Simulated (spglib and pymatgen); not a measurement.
```yaml
crystal:
  lattice:
    - [7.48506, -3.37784, 0.00000]
    - [7.48506, 3.37784, 0.00000]
    - [-5.81127, 0.00000, 10.41896]
  atoms:
    - { symbol: Na, position: [0.32622, 0.89118, 0.04116] }
    - { symbol: Na, position: [0.67378, 0.10882, 0.95884] }
    - { symbol: Na, position: [0.10882, 0.67378, 0.45884] }
    - { symbol: Na, position: [0.89118, 0.32622, 0.54116] }
    - { symbol: B, position: [0.16380, 0.60092, 0.14994] }
    - { symbol: B, position: [0.83620, 0.39908, 0.85006] }
    - { symbol: B, position: [0.39908, 0.83620, 0.35006] }
    - { symbol: B, position: [0.60092, 0.16380, 0.64994] }
    - { symbol: Se, position: [0.47867, 0.52133, 0.25000] }
    - { symbol: Se, position: [0.52133, 0.47867, 0.75000] }
    - { symbol: Se, position: [0.80410, 0.44052, 0.02213] }
    - { symbol: Se, position: [0.19590, 0.55948, 0.97787] }
    - { symbol: Se, position: [0.55948, 0.19590, 0.47787] }
    - { symbol: Se, position: [0.44052, 0.80410, 0.52213] }
    - { symbol: Se, position: [0.14892, 0.37522, 0.16828] }
    - { symbol: Se, position: [0.85108, 0.62478, 0.83172] }
    - { symbol: Se, position: [0.62478, 0.85108, 0.33172] }
    - { symbol: Se, position: [0.37522, 0.14892, 0.66828] }
    - { symbol: Se, position: [0.91434, 0.91182, 0.22442] }
    - { symbol: Se, position: [0.08566, 0.08818, 0.77558] }
    - { symbol: Se, position: [0.08818, 0.08566, 0.27558] }
    - { symbol: Se, position: [0.91182, 0.91434, 0.72442] }
```

Give the reciprocal lattice vectors (with 2π) and the volume of the Brillouin zone.

rows in 1/Å:
```
 0.4197  -0.9301   0.2341
 0.4197   0.9301   0.2341
 0.0000   0.0000   0.6031
```

Zone volume 0.4708 Å⁻³.

Reduce the Γ-centred 4×4×4 Monkhorst–Pack mesh by symmetry and time reversal: how many points are left?

24 of 64.

Structure: Materials Project mp-5004, relaxed with DFT. Analysis: spglib and pymatgen, 0.01 Å.
